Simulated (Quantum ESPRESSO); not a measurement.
# Quantum ESPRESSO run on Ti₃Sn (P1, 4 atoms in the cell): self-consistent single point

Level of theory: PBEsol, GBRV 1.5 ultrasoft (PBESOL) pseudopotentials (plane waves; Quantum ESPRESSO).

Input as run:

```fortran
&control
 calculation = 'scf',
 prefix = 'run',
 outdir = './tmp/',
 pseudo_dir = './',
 verbosity = 'high',
 tprnfor = .true.,
 tstress = .true.,
/
&system
 ibrav = 0,
 nat = 4,
 ntyp = 2,
 ecutwfc = 50,
 ecutrho = 400,
 occupations = 'smearing',
 smearing = 'fermi-dirac',
 degauss = 0.0099958,
/
&electrons
 conv_thr = 1.0d-9,
 mixing_beta = 0.3,
/
ATOMIC_SPECIES
Ti    47.8670  ti_pbesol_v1.4.uspp.F.UPF
Sn   118.7100  sn_pbesol_v1.4.uspp.F.UPF
ATOMIC_POSITIONS alat
Ti    0.4934230000    0.4940680000    0.0026560000
Ti    0.0017650000    0.4983640000    0.4873210000
Ti    0.5140770000    0.0145460000    0.5109000000
Sn   -0.0092650000   -0.0069780000   -0.0008770000
K_POINTS automatic
5 5 5  0 0 0
CELL_PARAMETERS angstrom
   4.1569300000     0.0000000000     0.0000000000
   0.0000000000     4.1569300000     0.0000000000
   0.0000000000     0.0000000000     4.1569300000
```

Output, abridged:

```
     G-vector sticks info
     --------------------
     sticks:   dense  smooth     PW     G-vecs:    dense   smooth      PW
     Sum        1961     973    293                65267    23031    3695

     bravais-lattice index     =            0
     lattice parameter (alat)  =       7.8555  a.u.
     unit-cell volume          =     484.7466 (a.u.)^3
     number of atoms/cell      =            4
     number of atomic types    =            2
     number of electrons       =        50.00
     number of Kohn-Sham states=           30
     kinetic-energy cutoff     =      50.0000  Ry
     charge density cutoff     =     400.0000  Ry
     scf convergence threshold =      1.0E-09
     mixing beta               =       0.3000
     number of iterations used =            8  plain     mixing
     Exchange-correlation= SLA  PW   PSX  PSC
                           (   1   4  10   8   0   0   0)

     crystal axes: (cart. coord. in units of alat)
               a(1) = (   1.000000   0.000000   0.000000 )
               a(2) = (   0.000000   1.000000   0.000000 )
               a(3) = (   0.000000   0.000000   1.000000 )

     reciprocal axes: (cart. coord. in units 2 pi/alat)
               b(1) = (  1.000000  0.000000  0.000000 )
               b(2) = (  0.000000  1.000000  0.000000 )
               b(3) = (  0.000000  0.000000  1.000000 )

     ./ti_pbesol_v1.4.uspp.F.UPF
     Pseudo is Ultrasoft + core correction, Zval = 12.0
     Using radial grid of  851 points,  6 beta functions with:
     Q(r) pseudized with  6 coefficients,  rinner =    1.000   1.000   1.000
                                                       1.000   1.000

     ./sn_pbesol_v1.4.uspp.F.UPF
     Pseudo is Ultrasoft + core correction, Zval = 14.0
     Using radial grid of  891 points,  6 beta functions with:
     Q(r) pseudized with  8 coefficients,  rinner =    1.350   1.350   1.350
   [... lines left out ...]
         3        Ti     tau(   3) = (   0.5140770   0.0145460   0.5109000  )
         4        Sn     tau(   4) = (  -0.0092650  -0.0069780  -0.0008770  )

   Crystallographic axes

     site n.     atom                  positions (cryst. coord.)
         1        Ti     tau(   1) = (  0.4934230  0.4940680  0.0026560  )
         2        Ti     tau(   2) = (  0.0017650  0.4983640  0.4873210  )
         3        Ti     tau(   3) = (  0.5140770  0.0145460  0.5109000  )
         4        Sn     tau(   4) = ( -0.0092650 -0.0069780 -0.0008770  )

     number of k points=    63  Fermi-Dirac smearing, width (Ry)=  0.0100
                       cart. coord. in units 2pi/alat
        k(    1) = (   0.0000000   0.0000000   0.0000000), wk =   0.0160000
        k(    2) = (   0.0000000   0.0000000   0.2000000), wk =   0.0320000
        k(    3) = (   0.0000000   0.0000000   0.4000000), wk =   0.0320000
   [... 60 lines left out ...]

     Dense  grid:    65267 G-vectors     FFT dimensions: (  54,  54,  54)

     Smooth grid:    23031 G-vectors     FFT dimensions: (  36,  36,  36)

     Initial potential from superposition of free atoms

     starting charge      45.9998, renormalised to      50.0000

     negative rho (up, down):  3.704E-03 0.000E+00
     Self-consistent Calculation

     iteration #  1     ecut=    50.00 Ry     beta= 0.30
     Davidson diagonalization with overlap

---- Real-time Memory Report at c_bands before calling an iterative solver
           248 MiB given to the printing process from OS
           122 MiB allocation reported by mallinfo(arena+hblkhd)
------------------
     ethr =  1.00E-02,  avg # of iterations =  3.2

     negative rho (up, down):  3.713E-03 0.000E+00

     total energy              =    -516.39112301 Ry
     estimated scf accuracy    <       3.04799416 Ry

     iteration #  2     ecut=    50.00 Ry     beta= 0.30
     Davidson diagonalization with overlap

---- Real-time Memory Report at c_bands before calling an iterative solver
           347 MiB given to the printing process from OS
           146 MiB allocation reported by mallinfo(arena+hblkhd)
------------------
     ethr =  6.10E-03,  avg # of iterations =  2.0

     negative rho (up, down):  3.209E-03 0.000E+00

     total energy              =    -516.23556314 Ry
   [... lines left out ...]
     estimated scf accuracy    <       0.03052531 Ry

   [... 13 blocks of this kind left out ...]

     iteration # 17     ecut=    50.00 Ry     beta= 0.30
     Davidson diagonalization with overlap

---- Real-time Memory Report at c_bands before calling an iterative solver
           359 MiB given to the printing process from OS
           151 MiB allocation reported by mallinfo(arena+hblkhd)
------------------
     ethr =  4.33E-12,  avg # of iterations =  4.8

     negative rho (up, down):  1.724E-03 0.000E+00

     total energy              =    -516.44925686 Ry
     estimated scf accuracy    <          7.2E-09 Ry

     iteration # 18     ecut=    50.00 Ry     beta= 0.30
     Davidson diagonalization with overlap

---- Real-time Memory Report at c_bands before calling an iterative solver
           359 MiB given to the printing process from OS
           151 MiB allocation reported by mallinfo(arena+hblkhd)
------------------
     ethr =  4.33E-12,  avg # of iterations =  5.2

     negative rho (up, down):  1.724E-03 0.000E+00
     End of self-consistent calculation

          k = 0.0000 0.0000 0.0000 (  2945 PWs)   bands (ev):

   -42.5830 -42.4718 -42.4695 -19.1152 -19.1097 -19.1091 -18.9227 -18.9222
   -18.9168 -18.6304 -18.6235 -18.6212  -6.9744  -6.9739  -6.9723  -6.9716
    -6.9708   4.3500  10.9234  12.1701  12.1816  12.8405  12.8515  12.8583
    13.5589  13.5694  13.5844  15.4789  15.4861  15.5133

     occupation numbers
     1.0000   1.0000   1.0000   1.0000   1.0000   1.0000   1.0000   1.0000
     1.0000   1.0000   1.0000   1.0000   1.0000   1.0000   1.0000   1.0000
     1.0000   1.0000   1.0000   1.0000   1.0000   0.9997   0.9997   0.9997
     0.9435   0.9393   0.9327   0.0000   0.0000   0.0000

          k = 0.0000 0.0000 0.2000 (  2886 PWs)   bands (ev):

   -42.5736 -42.4817 -42.4688 -19.0943 -19.0888 -19.0830 -18.9410 -18.9274
   -18.9128 -18.6682 -18.6403 -18.6296  -6.9710  -6.9697  -6.9679  -6.9668
    -6.9637   4.6777  10.5645  11.5051  12.4236  12.4365  12.5113  12.9870
    13.7883  13.8173  13.9786  15.2682  15.8788  15.9050

     occupation numbers
     1.0000   1.0000   1.0000   1.0000   1.0000   1.0000   1.0000   1.0000
     1.0000   1.0000   1.0000   1.0000   1.0000   1.0000   1.0000   1.0000
     1.0000   1.0000   1.0000   1.0000   1.0000   1.0000   1.0000   0.9991
     0.7557   0.7142   0.4329   0.0001   0.0000   0.0000

   [... 61 blocks of this kind left out ...]

     the Fermi energy is    13.9418 ev

!    total energy              =    -516.44925686 Ry
     estimated scf accuracy    <          2.4E-10 Ry
     smearing contrib. (-TS)   =      -0.02697002 Ry
     internal energy E=F+TS    =    -516.42228684 Ry

     The total energy is F=E-TS. E is the sum of the following terms:
     one-electron contribution =    -158.71476403 Ry
     hartree contribution      =     104.11971838 Ry
     xc contribution           =     -96.38840923 Ry
     ewald contribution        =    -365.43883196 Ry

     convergence has been achieved in  18 iterations

     negative rho (up, down):  1.724E-03 0.000E+00

     Forces acting on atoms (cartesian axes, Ry/au):

     atom    1 type  1   force =     0.00821248    0.00571446   -0.00225139
     atom    2 type  1   force =    -0.00114670   -0.00109917    0.01954387
     atom    3 type  1   force =    -0.02477515   -0.01256836   -0.01829459
     atom    4 type  2   force =     0.01770937    0.00795307    0.00100211

     Total force =     0.044430     Total SCF correction =     0.000006

     negative rho (up, down):  1.724E-03 0.000E+00
          total   stress  (Ry/bohr**3)                   (kbar)     P=      -38.07
  -0.00026021  -0.00000193   0.00002186          -38.28       -0.28        3.22
  -0.00000193  -0.00027271  -0.00000594           -0.28      -40.12       -0.87
   0.00002186  -0.00000594  -0.00024355            3.22       -0.87      -35.83

   JOB DONE.
```

The run converged in 18 iterations.

The starting cell comes from a database of computed structures (which also holds hypothetical and non-ambient phases and stackings), without a prior relaxation at this level. Its atoms were displaced at random from the sites of space group no. 221. Spin polarisation is off. With a pressure of about -4 GPa the cell is away from its equilibrium volume at this level.

Cost on one core of a shared machine: roughly 3 min.
